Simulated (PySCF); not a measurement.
Gas-phase reaction: 2 (CH₃)₃SiOH + Si₂O₂ ⇌ 2 Si₂H₆ + 2 CO₂ + C₄H₈ (cis-2-butene)

Computed with PySCF and rigid-rotor harmonic-oscillator thermochemistry at 1 bar. S°(298 K) at PBE0/def2-TZVP differs from the NASA 1993 table for C₄H₈ (cis-2-butene) (-6 J/mol/K); whether the harmonic model or the table's entry is off was not settled. † marks an energy on the PBE0/def2-TZVP geometry and frequencies; other levels use their own. MP2 and CCSD(T) freeze the core. 6-31G* has spherical d functions here. All species are closed-shell singlets. B3LYP is the form with VWN-RPA correlation. Si₂O₂: computed as isolated molecules; such fragments, hydroxides, amides, oligomers or adducts are transient or little studied in the gas. MP2 isn't extrapolated to the basis-set limit; its ΔH°(298 K) is 520.9 kJ in def2-SVP and 743.2 kJ in def2-TZVPP. CCSD(T) isn't extrapolated to the basis-set limit. The harmonic model lacks anharmonicity and excited electronic states, which grow with temperature; levels with a mode under 35 cm⁻¹ are left out. Internal rotation in (CH₃)₃SiOH, Si₂H₆, C₄H₈ (cis-2-butene) is treated as a harmonic vibration of one conformer, which makes the entropy rough.

ΔH° and ΔS° at 298 K: B3LYP/6-31G* 536 kJ, 256 J/K; CCSD(T)/def2-SVP† 489 kJ, 258 J/K; MP2/def2-SVP† 521 kJ, 258 J/K; MP2/def2-TZVPP† 743 kJ, 258 J/K.

With the heat capacities included, give log10 K (1 bar) at 500, 1200, 1400, 1800, 2500 K from B3LYP/6-31G*, CCSD(T)/def2-SVP†, MP2/def2-SVP†, MP2/def2-TZVPP†.


```
T (K)  B3LYP/6-31G*  CCSD(T)/def2-SVP†  MP2/def2-SVP†  MP2/def2-TZVPP†
-----  ------------  -----------------  -------------  ---------------
500           -42.7              -37.8          -41.1            -64.3
1200          -10.4               -8.4           -9.8            -19.4
1400           -7.2               -5.4           -6.6            -14.9
1800           -2.8               -1.5           -2.4             -8.8
2500            1.4                2.4            1.7             -2.9
```
